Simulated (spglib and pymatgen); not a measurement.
**La4SnSb2: one structure**

A powder of La₄SnSb₂ is tetragonal.

Simulated powder pattern, Mo Kα, λ = 0.71073 Å (kinematic, ideal powder, no thermal factors, no anomalous dispersion; the 18 strongest lines at most, above 1 %, up to 2θ = 45°):

```csv
2θ (°),I/Imax (%)
13.21,50
13.23,100
15.65,34
15.66,66
18.75,13
19.66,10
20.55,18
21.39,12
21.40,12
21.41,13
25.95,30
26.63,14
27.31,8.6
29.22,12
31.05,18
36.51,10
39.48,9.6
40.42,10
```

### Question
Assign Miller indices and find the cell.

### Answer
Centring I, a = b = 9.757 Å, c = 9.770 Å, α = β = γ = 90.00°. Lines: 13.21° (103), 13.23° (301)+(310), 15.65° (213), 15.66° (321)+(312), 18.75° (402)+(420), 19.66° (323), 20.55° (422), 21.39° (314), 21.40° (413), 21.41° (431)+(510), 25.95° (611)+(532), 26.63° (620)+(602), 27.31° (541), 29.22° (444), 31.05° (712)+(721), 36.51° (734)+(743), 39.48° (921)+(912), 40.42° (851)+(815). The structure behind the pattern has space group I-42d (No. 122); the lines alone need not fix it.

The structure is the DFT-relaxed one (GGA, GGA+U or r2SCAN) of Materials Project entry mp-1223181. (spglib and pymatgen; tolerance 0.01 Å.)
